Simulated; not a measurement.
# W(110) / 3 layers V(110) / W(110): resistance against film thickness

Aim: what a thin film of another metal adds to the resistance, first W(110) / 3 layers V(110) / W(110).

Calculated with an electronic-structure code; plane-wave DFT, PBE, PAW files; ballistic transport by layer matching (Landauer), zero bias; PAW set soft_1.

## (1) Starting point

The cell holds 12 atoms: 9 W and 3 V. Its edges and angles: a = 2.741 Å, b = 2.741 Å, c = 26.009 Å, α = 90.0°, β = 90.0°, γ = 109.5°. It derives from W and V. Regions: lead, 9 atoms (9 W); films, 3 atoms (3 V). The structure is stacked along c, and the current runs across the ab planes.

## (2) With 3 layers

The film is laid into the lead at the lead's in-plane lattice, and the cell closes on the lead's own image. The mesh across the current, 28×28, is finer than the density's, because channels open and close sharply across the zone. Energies from -1 to 1 eV in steps of 0.036 eV cover the slope of the Fermi function at 300 K, so the program can form a conductance.

input.yaml reads:

```yaml
crystal:
  lattice:
    - [1.5824, -2.2378515411, 0.0]
    - [1.5824, 2.2378515411, 0.0]
    - [0.0, 0.0, 26.0090744055]
  atoms:
    - { symbol: W, position: [0.0, 0.0, 0.0430205917] }
    - { symbol: W, position: [0.5, 0.5, 0.1290617751] }
    - { symbol: W, position: [0.0, 0.0, 0.2151029585] }
    - { symbol: W, position: [0.5, 0.5, 0.3011441419] }
    - { symbol: V, position: [0.0, 0.0, 0.3817696252] }
    - { symbol: V, position: [0.5, 0.5, 0.4569794083] }
    - { symbol: V, position: [0.0, 0.0, 0.5321891914] }
    - { symbol: W, position: [0.5, 0.5, 0.6128146747] }
    - { symbol: W, position: [0.0, 0.0, 0.6988558581] }
    - { symbol: W, position: [0.5, 0.5, 0.7848970415] }
    - { symbol: W, position: [0.0, 0.0, 0.8709382249] }
    - { symbol: W, position: [0.5, 0.5, 0.9569794083] }
kpoints:
  mp_grid: { grid: [14, 14, 1] }
hamiltonian:
  xc: pbe
  pseudopotentials: { kind: paw, paw: { folder: soft_1 } }
scf:
  occupations: { method: fermi_dirac, width: 0.1 }
output:
  transmission: { leads: [[0, 1]], kmesh: [28, 28], e_range: [-1.0, 1.0], de: 0.036 }
  write_potential: true
  write_density: true
  volumetric_format: npy
  elf: true
```

Launch:

```bash
> dft run input.yaml --threads 4 --pin off --max-ram 8192MiB --backend cpu --events-out ev --progress --plain --runs-dir out
```

Numbers of over 12 decimals in the logs are rounded to 6 here.

The log of the run:

```text
Engine: dft, x86_64-unknown-linux-gnu
Pseudopotentials: kind: paw
Pseudopotential: W, paw, valence charge 14, recommended cutoff 420 eV (normal), soft_1/W.paw
Pseudopotential: V, paw, valence charge 13, recommended cutoff 420 eV (normal), soft_1/V.paw
Functional definition: PBE
  parameter kappa = 0.804
  parameter beta = 0.066725
  exchange = pbe_x(kappa = kappa, mu = beta*pi^2/3)
  correlation = pbe_c(beta = beta)
Crystal: 12 atoms, lattice volume = 184.205 Å³
Basis set: ecut = 420 eV, 3645 PW (Γ)
Bands: 99, of which v1, the nominal top of the filled ones, is band 83 counted from 1 (82 counted from 0)
Symmetry: 8 space group operations
Space group: Cmmm (ITA 65), of the structure as read, at distance tolerance 5.7e-5 Å
k-points: 57 of 196
Non-local potential: W, projectors of the file, l = 0: 3, l = 1: 2, l = 2: 2, l = 3: 1
Non-local potential: V, projectors of the file, l = 0: 3, l = 1: 2, l = 2: 3, l = 3: 1
PAW form: soft (Blöchl's): semilocal exchange-correlation on the pseudo side does not see the compensation charge
PAW one-centre angular grid: W, 590 points (default); XC on 64 Gauss nodes
PAW one-centre angular grid: V, 590 points (default); XC on 64 Gauss nodes
Initial density: superposition of atomic densities (chi_scale 0.1, normalization cell, long waves of neutral atoms (reshape's long-wave potential 25.63 eV rms, cloud 3.15 Å wide))
Initial wavefunctions: pseudopotential atomic-orbital guess
Functional: x = pbe(κ = 0.804, μ = 0.219515), c = pbe(β = 0.066725)
SCF iter   1: F=—  HF=-102279.328848 eV  |F-HF|=—  |Δ(HF+E_count)|=         —  Δρ=4.61e-1  dr2=7.44e3  ethr=3.10e-3  ⟨swp⟩=6.5  Hψ=22760  notcnv=0  defer=7
preconditioner: auto → Kerker (q_TF=auto, 2.679 Å⁻¹)  [metal: Δε(μ)=0.002 eV  Ē_g=5.195 eV  σ=0.100 eV  W_gap=0.01  n_scr=58 (ndim 8)  ℏωp=22.7 eV  f_vac=0.000  D(μ)=11.79/eV (n_scr^D=134)]
SCF iter   2: F=—  HF=-102225.857899 eV  |F-HF|=—  |Δ(HF+E_count)|=    5.35e1  Δρ=1.44e-1  dr2=1.41e2  ethr=3.10e-3  ⟨swp⟩=6.6  Hψ=18720  notcnv=0  defer=58
SCF iter   3: F=—  HF=-102214.750719 eV  |F-HF|=—  |Δ(HF+E_count)|=    1.11e1  Δρ=6.90e-2  dr2=9.87e1  ethr=3.10e-3  ⟨swp⟩=4.3  Hψ=13735  notcnv=0  defer=50
SCF iter   4: F=—  HF=-102211.693258 eV  |F-HF|=—  |Δ(HF+E_count)|=    3.06e0  Δρ=5.88e-2  dr2=4.95e1  ethr=3.10e-3  ⟨swp⟩=4.5  Hψ=14753  notcnv=0  defer=32
SCF iter   5: F=—  HF=-102211.130627 eV  |F-HF|=—  |Δ(HF+E_count)|=   5.63e-1  Δρ=4.08e-2  dr2=5.59e0  ethr=3.10e-3  ⟨swp⟩=5.9  Hψ=15846  notcnv=0  defer=14
SCF iter   6: F=—  HF=-102210.834645 eV  |F-HF|=—  |Δ(HF+E_count)|=   2.96e-1  Δρ=1.99e-2  dr2=1.60e0  ethr=3.10e-3  ⟨swp⟩=3.2  Hψ=7456  notcnv=0  defer=12
SCF iter   7: F=—  HF=-102210.757747 eV  |F-HF|=—  |Δ(HF+E_count)|=   7.69e-2  Δρ=7.87e-3  dr2=3.64e-1  ethr=9.69e-4  ⟨swp⟩=5.0  Hψ=10600  notcnv=0  defer=11
SCF iter   8: F=—  HF=-102210.749409 eV  |F-HF|=—  |Δ(HF+E_count)|=   8.34e-3  Δρ=4.37e-3  dr2=9.69e-2  ethr=2.21e-4  ⟨swp⟩=1.7  Hψ=6061  notcnv=0  defer=10
SCF iter   9: F=—  HF=-102210.746010 eV  |F-HF|=—  |Δ(HF+E_count)|=   3.40e-3  Δρ=1.33e-3  dr2=8.39e-3  ethr=5.87e-5  ⟨swp⟩=1.4  Hψ=5780  notcnv=0  defer=10
SCF iter  10: F=—  HF=-102210.745617 eV  |F-HF|=—  |Δ(HF+E_count)|=   3.93e-4  Δρ=2.05e-4  dr2=1.82e-4  ethr=5.08e-6  ⟨swp⟩=1.8  Hψ=5995  notcnv=0  defer=10
SCF iter  11: F=—  HF=-102210.745600 eV  |F-HF|=—  |Δ(HF+E_count)|=   1.71e-5  Δρ=1.84e-5  dr2=1.74e-6  ethr=1.10e-7  ⟨swp⟩=2.1  Hψ=6687  notcnv=0  defer=10
SCF iter  12: F=—  HF=-102210.745691 eV  |F-HF|=—  |Δ(HF+E_count)|=   9.16e-5  Δρ=4.24e-6  dr2=1.86e-7  ethr=1.05e-9  ⟨swp⟩=2.3  Hψ=7181  notcnv=0  defer=11
SCF iter  13: F=-102210.745691 eV  HF=-102210.745691 eV  |F-HF|=1.01e-8  |Δ(HF+E_count)|=   1.56e-8  Δρ=1.02e-6  dr2=1.09e-8  ethr=6.06e-11  ⟨swp⟩=8.5  Hψ=18483  notcnv=0
SCF 1 converged in 13 iterations: F = -102210.745691 eV  dr2 = 1.09e-8
  greatest PAW one-centre occupation: 1.000 electrons in one spin orbital (limit 2), on the V atom at site 5 (counted from 0), in its partial waves of l = 0
transmission: 783 of 7807 steps passed
transmission: 1563 of 7807 steps passed
[...]
transmission: 7807 of 7807 steps passed
SCF converged after 13 iterations
Free energy (F): -102210.745691 eV
Harris-Foulkes:  -102210.745691 eV  (|F-HF|=1.01e-8)
Internal energy: -102210.479483 eV  (E = F + TS)
E sigma→0 (E₀):  -102210.612587 eV
Entropy (-TS):   -0.266208 eV (-22.184 meV/atom)
Fermi energy:    20.908463 eV
--- Per-component energies (eV) ---
  E_band       = -1200.516276
  E_kinetic    = 4682.277090
  E_local      = -8050.381253  (includes V_loc(G=0)·N_el)
  E_nonlocal   = 14.545667
  E_hartree    = 3385.261727
  E_xc         = -2755.065885
  E_vxc        = -2519.521448  (∫ρ·V_xc dr)
  E_paw        = -80576.332246  (= ΣΔE_a)
  E_vpaw       = -2097.965174  (= ΣTr[D̂ρ^β])
  E_aug_tail   = 0.004489  (compensation charges beyond the density's cutoff)
  E_ewald      = -18910.789073
  E_smearing   = -0.266208  (= −TS)
  E_closure    = -0.000000  (closes the sum)
  Σ components = -102210.745691   (vs F -102210.745691, Δ=0.00e0)
--- Band table (eV; the first three rows and the last of 57) ---
  k-point 0: bands = [... 79 lower, 20.4209, 20.7729, 20.9369, 21.1610, 21.1734, 21.2629, 21.3448, 21.5586, ... 12 higher]
  k-point 1: bands = [... 79 lower, 20.5217, 20.6526, 20.7483, 20.9922, 21.0421, 21.2358, 21.4778, 21.4873, ... 12 higher]
  k-point 2: bands = [... 79 lower, 20.5235, 20.5736, 20.6239, 20.6979, 20.9831, 21.1315, 21.6029, 21.6037, ... 12 higher]
  k-point 56: bands = [... 79 lower, 21.2097, 21.7006, 21.8099, 21.8284, 22.5189, 22.5253, 22.7008, 22.7800, ... 12 higher]
--- Transmission ---
  basis      : 63 plane waves across, 37 finite elements along
  points     : 211, standing for a mesh of 28 x 28
  filling    : by the input's occupations and mesh, since the crystals that have channels conduct as metals do. If one of these is a semiconductor, that mesh has misplaced its level
  energies   : 56 from -1.000000 to 0.980000 eV about the Fermi level, 0.036000 eV apart; the leads are filled to 0.000000 eV, and channels, transmission and decay are at 0.008000 eV
  crystal 0  : W1, at the sites [0, 1], period 2.2379 Å, over 20.14 Å; its Hamiltonian steps by up to 8.4 meV
    offset         : up to 0.0000 Å between an atom of the period and one for which it stands
    filled         : 8.9 meV under the level at which it is neutral
    channels       : 8.418367e-1 a spin
    conductance    : 9.1017e14 S/m² at 300 K; may be off by some 0.0 % by where its bands' edges are placed, 8.4 % from the k-mesh, 0.8 % from the distance to neutral
    slowest decay  : 0.0241 /Å at (-0.4643, 0.2143)
  junction   : crystal 0 to crystal 0, -0.70 to 23.07 Å
    transmission   : 4.779884e-1 a spin
    conductance    : 5.2308e14 S/m² at 300 K (5.8727e14 on every other point, 5.2187e14 on every other energy)
    error estimate : 0.2 % from the energy spacing and 0.2 % from band edges of the leads and from resonances (wavevectors taken as independent; lower de), 10.6 % from the k-mesh, 3.7 % from the steps of its leads' Hamiltonians or their offsets (lay more layers), 0.3 % from the distance to neutral
    resistance     : 8.1310e-4 Ω µm² beyond half of each lead's own
```

Elapsed: 2.3 min, on 4 threads of Intel Xeon 6975P-C (Granite Rapids), shared host; peak memory 1.2 GiB; 8.4 min of CPU time.

This run has no spin polarisation, although V can carry a moment.

Numbers from this step:

```yaml
free_energy: -102210.7457 eV
energy_at_zero_smearing: -102210.6126 eV
fermi_energy: 20.91 eV
cell_area: 7.082 Å²
step_of_the_lead_s_potential: 8.4 meV
ballistic_conductance_of_the_lead: 9.10e14 S/m²
estimated_errors_of_the_lead_s_conductance: 0, 8.4, 0.8 % (band edges, k-mesh, distance from neutral)
lead_conductance_per_cell: 0.8320 G₀
conductance_of_the_junction: 5.23e14 S/m²
junction_conductance_per_cell: 0.4781 G₀
estimated_errors_of_the_junction_s_conductance: 0.2, 0.2, 10.6, 3.7, 0.3 % (energy step, band edges, k-mesh, leads' steps, distance from neutral)
area_resistance_that_the_stack_adds_contact_term_taken_off_spin_by_spin: 0.8131 fΩ m²
```

Per spin. Table of transmission, zone mean by energy, zero at the Fermi level:

| energy (eV) | transmission, zone mean |
| --- | --- |
| -1.000 | 0.431 |
| -0.892 | 0.441 |
| -0.820 | 0.453 |
| -0.712 | 0.448 |
| -0.640 | 0.470 |
| -0.532 | 0.501 |
| -0.424 | 0.529 |
| -0.352 | 0.497 |
| -0.244 | 0.473 |
| -0.136 | 0.462 |
| -0.064 | 0.472 |
| 0.008 | 0.478 |
| 0.044 | 0.492 |
| 0.116 | 0.476 |
| 0.224 | 0.456 |
| 0.332 | 0.457 |
| 0.404 | 0.469 |
| 0.512 | 0.465 |
| 0.620 | 0.507 |
| 0.692 | 0.531 |
| 0.800 | 0.591 |
| 0.872 | 0.634 |
| 0.980 | 0.710 |

Per spin. Open channels, zone mean, lead against energy, zero at the Fermi level:

| energy (eV) | open channels, zone mean, lead |
| --- | --- |
| -1.000 | 0.878 |
| -0.892 | 0.870 |
| -0.820 | 0.860 |
| -0.712 | 0.760 |
| -0.640 | 0.765 |
| -0.532 | 0.763 |
| -0.424 | 0.788 |
| -0.352 | 0.745 |
| -0.244 | 0.704 |
| -0.136 | 0.753 |
| -0.064 | 0.793 |
| 0.008 | 0.842 |
| 0.044 | 0.872 |
| 0.116 | 0.941 |
| 0.224 | 1.04 |
| 0.332 | 1.06 |
| 0.404 | 1.17 |
| 0.512 | 1.29 |
| 0.620 | 1.34 |
| 0.692 | 1.33 |
| 0.800 | 1.39 |
| 0.872 | 1.46 |
| 0.980 | 1.58 |

Transmission over k1 and k2. At 0.0080 eV from the Fermi level.

Values, 12 rows by 16 columns, each cell a mean:
```
1.76 1.34 0.98 0.99 0.00 0.00 0.00 0.43 1.47 1.05 0.00 0.00 0.43 0.99 1.05 1.61
0.99 0.98 0.99 0.99 0.17 0.01 0.00 0.00 0.00 0.00 0.02 0.03 0.42 0.99 0.99 0.99
0.57 0.56 0.62 0.92 0.75 0.73 0.05 0.00 0.00 0.04 0.34 0.15 0.07 0.50 0.57 0.57
0.05 0.00 0.02 0.60 1.08 1.36 0.85 0.17 0.15 0.18 0.70 0.65 0.25 0.07 0.00 0.00
0.27 0.00 0.00 0.00 0.30 0.90 0.57 0.32 0.54 0.07 0.19 0.42 0.23 0.03 0.07 0.49
1.68 0.61 0.00 0.00 0.00 0.21 0.43 1.00 1.05 0.69 0.22 0.16 0.00 0.00 0.24 1.73
1.51 1.03 0.00 0.01 0.04 0.21 0.16 0.53 0.98 0.52 0.28 0.21 0.00 0.00 0.00 0.43
0.00 0.00 0.01 0.15 0.60 0.65 0.20 0.20 0.28 0.42 1.16 1.20 0.43 0.03 0.00 0.00
0.05 0.00 0.01 0.05 0.13 0.64 0.39 0.06 0.05 0.11 0.87 1.10 0.84 0.42 0.00 0.00
0.99 0.99 0.99 0.73 0.03 0.13 0.07 0.00 0.00 0.00 0.05 0.57 0.82 1.00 0.99 0.99
1.26 1.03 0.99 0.99 0.00 0.00 0.07 0.48 0.26 0.00 0.00 0.00 0.42 0.99 0.99 1.14
1.84 1.58 0.99 0.99 0.04 0.01 0.24 1.75 1.67 0.63 0.00 0.05 0.42 0.99 1.10 1.83
```
Columns: k1 (b1) from -0.5 to 0.464; rows upwards: k2 (b2) from -0.5 to 0.464.

Open channels over k1 and k2. At 0.0080 eV from the Fermi level.

Values, 12 rows by 16 columns, each cell a mean:
```
1.86 1.37 1.00 1.57 0.00 0.00 0.00 0.49 1.71 1.22 0.00 0.00 0.43 1.00 1.06 1.67
1.00 1.00 1.08 1.73 0.57 0.08 0.00 0.00 0.00 0.00 0.20 0.29 0.76 1.00 1.00 1.00
0.76 1.00 0.98 2.57 2.00 1.51 0.24 0.00 0.00 0.24 0.96 1.00 1.08 1.12 0.57 0.57
0.49 0.00 0.12 1.35 2.18 2.80 2.29 0.57 0.57 0.82 1.47 1.06 1.00 0.71 0.00 0.00
0.33 0.00 0.00 0.00 0.94 2.29 1.73 1.16 1.29 1.04 1.27 1.14 0.71 0.27 0.08 0.57
1.88 0.73 0.00 0.00 0.00 0.86 1.12 1.94 2.00 1.63 1.00 0.43 0.00 0.00 0.29 2.00
1.71 1.22 0.00 0.08 0.14 0.96 1.06 1.67 1.86 1.37 1.20 0.71 0.00 0.00 0.00 0.49
0.00 0.00 0.10 0.88 1.00 1.61 1.37 1.00 1.00 1.41 2.88 2.55 1.06 0.08 0.00 0.00
0.49 0.00 0.20 1.18 1.00 1.04 1.00 0.14 0.14 0.47 1.92 2.37 2.00 1.27 0.00 0.00
1.00 1.00 1.00 1.00 1.10 0.86 0.49 0.00 0.00 0.00 0.12 1.35 2.14 2.22 1.31 1.43
1.29 1.04 1.00 1.00 0.00 0.00 0.08 0.57 0.33 0.00 0.00 0.00 0.73 1.10 1.00 1.16
2.49 1.63 1.00 1.00 0.37 0.12 0.29 2.00 1.88 0.73 0.00 0.49 0.67 1.08 1.12 1.94
```
Columns: k1 (b1) from -0.5 to 0.464; rows upwards: k2 (b2) from -0.5 to 0.464.

Valence density in the ca plane at fractional y = 0.000, with atoms of W and V within 0.2 Å of it. It is the smooth field of the valence electrons, not physical close to the nuclei.

Values in units of 1e0 e/Å³, 5 rows by 16 columns, each cell a mean:
```
4.6 0.7 0.3 0.4 3.6 2.5 0.3 0.3 2.4 5.6 0.3 0.2 3.3 4.7 0.3 0.3
1.1 0.4 0.4 0.3 0.9 0.6 0.3 0.3 0.4 0.6 0.2 0.2 0.5 0.6 0.3 0.3
0.5 0.3 0.4 0.3 0.4 0.4 0.3 0.4 0.3 0.3 0.2 0.2 0.3 0.3 0.3 0.4
2.1 0.4 0.3 0.3 1.7 1.1 0.3 0.3 0.8 1.5 0.3 0.2 1.0 1.3 0.3 0.3
5.3 0.9 0.3 0.4 4.2 3.0 0.3 0.3 3.5 8.1 0.3 0.2 4.8 6.9 0.3 0.3
```
Columns run along c (16.0 Å, from fractional 0.03 to 0.65 of the cell), rows up along a (2.7 Å). Atoms in or near the plane, at fractional coordinates: W at (0.04, 0.00), W at (0.22, 0.00), V at (0.38, 0.00), V at (0.53, 0.00).

Electrostatic potential energy in the ca plane at fractional y = 0.000, with atoms of W and V within 0.2 Å of it. With pseudopotentials it is smooth inside the atoms' cores, unlike the true potential.

Ten even steps from '0' (-24 eV) to '9' (22 eV), each cell a mean:
```
00048999997200038999997201159999961111799999
10269999998510258999999521379999984224899999
55789998999865689998999876899999998778999899
88999988999988899998999999999999999999999889
77899988999977899998999988999999999889999899
22479999998632379999999743589999996336999999
00158999997300048999998311169999972112799999
00038999997100027999997211149999961111699999
```
Columns run along c (16.0 Å, from fractional 0.03 to 0.65 of the cell; values clipped at the 3rd and 97th percentile), rows up along a (2.7 Å). Atoms in or near the plane, at fractional coordinates: W at (0.04, 0.00), W at (0.22, 0.00), V at (0.38, 0.00), V at (0.53, 0.00).

ELF in the ca plane at fractional y = 0.000, with atoms of W and V within 0.2 Å of it. It is the smooth field of the valence electrons, not physical close to the nuclei.

Ten even steps from '0' (0.15) to '9' (0.71), each cell a mean:
```
65842543542684852443440499821555216996035445
88513533442279722433441157303434402662044334
34225433454134224533454101025323531100354334
33356543456433346533456411366323564113664334
22235533455222235533455200145323552001454334
67314533452157413433452034114423411330144334
88832533441587842443441389612545305995034334
31852544542760762444540599821565217997035445
```
Columns run along c (16.0 Å, from fractional 0.03 to 0.65 of the cell), rows up along a (2.7 Å). Atoms in or near the plane, at fractional coordinates: W at (0.04, 0.00), W at (0.22, 0.00), V at (0.38, 0.00), V at (0.53, 0.00).

The lead's potential steps by 8.4 meV from period to period, small in itself. The program estimates the junction's conductance to 11 % from the k-mesh, 0.3 % from the leads' distance from neutral and 3.7 % from their steps.

By hand: 1/G − 1/G_lead = 1/0.5231 − 1/0.9102 = 0.813 fΩ m² with G in 10¹⁵ S/m².

## (3) With 5 layers, film layers 5

The stack now holds 5 film layers; the k-mesh follows the cell, and the energies span -0.27 to 0.27 eV.

System of this step: W(110) / 5 layers V(110) / W(110). The cell holds 14 atoms: 9 W and 5 V. Cell: a = 2.741 Å, b = 2.741 Å, c = 29.921 Å, α = 90.0°, β = 90.0°, γ = 109.5°. It derives from W and V. Regions: lead, 9 atoms (9 W); films, 5 atoms (5 V). The structure is stacked along c, and the current runs across the ab planes.

input.yaml reads:

```yaml
crystal:
  lattice:
    - [1.5824, -2.2378515411, 0.0]
    - [1.5824, 2.2378515411, 0.0]
    - [0.0, 0.0, 29.9213480959]
  atoms:
    - { symbol: W, position: [0.0, 0.0, 0.0373955668] }
    - { symbol: W, position: [0.5, 0.5, 0.1121867003] }
    - { symbol: W, position: [0.0, 0.0, 0.1869778338] }
    - { symbol: W, position: [0.5, 0.5, 0.2617689674] }
    - { symbol: V, position: [0.0, 0.0, 0.331852514] }
    - { symbol: V, position: [0.5, 0.5, 0.3972284736] }
    - { symbol: V, position: [0.0, 0.0, 0.4626044332] }
    - { symbol: V, position: [0.5, 0.5, 0.5279803929] }
    - { symbol: V, position: [0.0, 0.0, 0.5933563525] }
    - { symbol: W, position: [0.5, 0.5, 0.6634398991] }
    - { symbol: W, position: [0.0, 0.0, 0.7382310326] }
    - { symbol: W, position: [0.5, 0.5, 0.8130221662] }
    - { symbol: W, position: [0.0, 0.0, 0.8878132997] }
    - { symbol: W, position: [0.5, 0.5, 0.9626044332] }
kpoints:
  mp_grid: { grid: [14, 14, 1] }
hamiltonian:
  xc: pbe
  pseudopotentials: { kind: paw, paw: { folder: soft_1 } }
scf:
  occupations: { method: fermi_dirac, width: 0.1 }
output:
  transmission:
    leads: [[0, 1]]
    kmesh: [28, 28]
    e_range: [-0.27, 0.27]
    de: 0.036
  write_potential: true
  write_density: true
  volumetric_format: npy
```

The log of the run:

```text
[...]
Crystal: 14 atoms, lattice volume = 211.914 Å³
Basis set: ecut = 420 eV, 4189 PW (Γ)
Bands: 115, of which v1, the nominal top of the filled ones, is band 96 counted from 1 (95 counted from 0)
Symmetry: 8 space group operations
[...]
k-points: 57 of 196
[...]
--- Transmission ---
  basis      : 63 plane waves across, 38 finite elements along
  points     : 211, standing for a mesh of 28 x 28
[...]
filled         : 2.3 meV under the level at which it is neutral
    channels       : 8.520408e-1 a spin
[...]
slowest decay  : 0.0130 /Å at (0.4643, 0.2143)
  junction   : crystal 0 to crystal 0, -0.70 to 26.99 Å
    transmission   : 4.918594e-1 a spin
[...]
resistance     : 7.7012e-4 Ω µm² beyond half of each lead's own
[key lines of the parts left out:]
SCF converged after 12 iterations
Free energy (F): -108035.570766 eV
Fermi energy:    20.284083 eV
```

It took 70 s on 4 threads; peak memory 1.4 GiB; 4.2 min of CPU time.

This step gave:

```
free energy                                                                : -108035.5708 eV
energy at zero smearing                                                    : -108035.3886 eV
Fermi energy                                                               : 20.28 eV
step of the lead's potential                                               : 7.9 meV
ballistic conductance of the lead                                          : 9.16e14 S/m²
estimated errors of the lead's conductance                                 : 0, 8.4, 0.2 % (band edges, k-mesh, distance from neutral)
lead conductance per cell                                                  : 0.8370 G₀
conductance of the junction                                                : 5.37e14 S/m²
junction conductance per cell                                              : 0.4909 G₀
estimated errors of the junction's conductance                             : 0.1, 0, 9.8, 4.6, 0 % (energy step, band edges, k-mesh, leads' steps, distance from neutral)
area resistance that the stack adds (contact term taken off, spin by spin) : 0.7701 fΩ m²
```

Per spin. Table of transmission, zone mean by energy, zero at the Fermi level:

| energy (eV) | transmission, zone mean |
| --- | --- |
| -0.270 | 0.504 |
| -0.234 | 0.491 |
| -0.198 | 0.471 |
| -0.162 | 0.470 |
| -0.126 | 0.479 |
| -0.090 | 0.473 |
| -0.054 | 0.491 |
| -0.018 | 0.488 |
| 0.018 | 0.492 |
| 0.054 | 0.499 |
| 0.090 | 0.496 |
| 0.126 | 0.495 |
| 0.162 | 0.494 |
| 0.198 | 0.457 |
| 0.234 | 0.461 |
| 0.270 | 0.454 |

The conductance of the junction is 5.4e14 S/m², 2.7 % over the 5.2e14 S/m² of the last finished run, within the error estimates, leads' steps apart, of 11 and 9.8 %.

(Part 1 of 2 ends here.)

[Logs are printed without paths, hosts, clocks, repeated set-up lines and the standing remarks that a program may print on its own settings, such as how far it seeks lower states.]

[Hosts, paths, dates, database ids (printed as entryN), source tags and the programs' standing remarks are cut or masked in the printed files.]
